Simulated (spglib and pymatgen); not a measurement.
Simulated powder pattern, Cu Kα1, λ = 1.54056 Å (kinematic, ideal powder, no thermal factors, no anomalous dispersion; the 14 strongest lines at most, above 1 %, up to 2θ = 90°):

```json
[
 {"2θ (°)": "27.30", "I/Imax (%)": "96"},
 {"2θ (°)": "28.68", "I/Imax (%)": "100"},
 {"2θ (°)": "29.99", "I/Imax (%)": "22"},
 {"2θ (°)": "30.51", "I/Imax (%)": "14"},
 {"2θ (°)": "32.69", "I/Imax (%)": "18"},
 {"2θ (°)": "33.58", "I/Imax (%)": "27"},
 {"2θ (°)": "33.62", "I/Imax (%)": "28"},
 {"2θ (°)": "33.75", "I/Imax (%)": "17"},
 {"2θ (°)": "45.64", "I/Imax (%)": "16"},
 {"2θ (°)": "45.67", "I/Imax (%)": "16"},
 {"2θ (°)": "46.49", "I/Imax (%)": "15"},
 {"2θ (°)": "49.98", "I/Imax (%)": "19"},
 {"2θ (°)": "51.62", "I/Imax (%)": "15"},
 {"2θ (°)": "52.45", "I/Imax (%)": "20"}
]
```

### Question
Which structure gives this pattern?
A. Er5(MoO6)2, C2/m (No. 12), a = 12.2691 Å, b = 5.9541 Å, c = 7.2936 Å, α = γ = 90.00°, β = 107.36°
B. Bi2MoO6, Cmce (No. 64), a = 5.4466 Å, b = 16.8993 Å, c = 5.4640 Å, α = β = γ = 90.00°
C. ErNiO3, P2₁/c (No. 14), a = 5.1814 Å, b = 5.5590 Å, c = 9.0516 Å, α = γ = 90.00°, β = 124.87°
D. CaMoO3, Pnma (No. 62), a = 5.6319 Å, b = 7.8073 Å, c = 5.4252 Å, α = β = γ = 90.00°

### Answer
A, Er5(MoO6)2, C2/m (No. 12), a = 12.2691 Å, b = 5.9541 Å, c = 7.2936 Å, α = γ = 90.00°, β = 107.36°

Other candidates: CaMoO3, DFT-relaxed, Materials Project mp-19012; Bi2MoO6, DFT-relaxed, Materials Project mp-555658; ErNiO3, DFT-relaxed, Materials Project mp-1189736.

Coordinates from mp-1105166 of the Materials Project (computed, not measured). By spglib and pymatgen, symprec 0.01 Å.
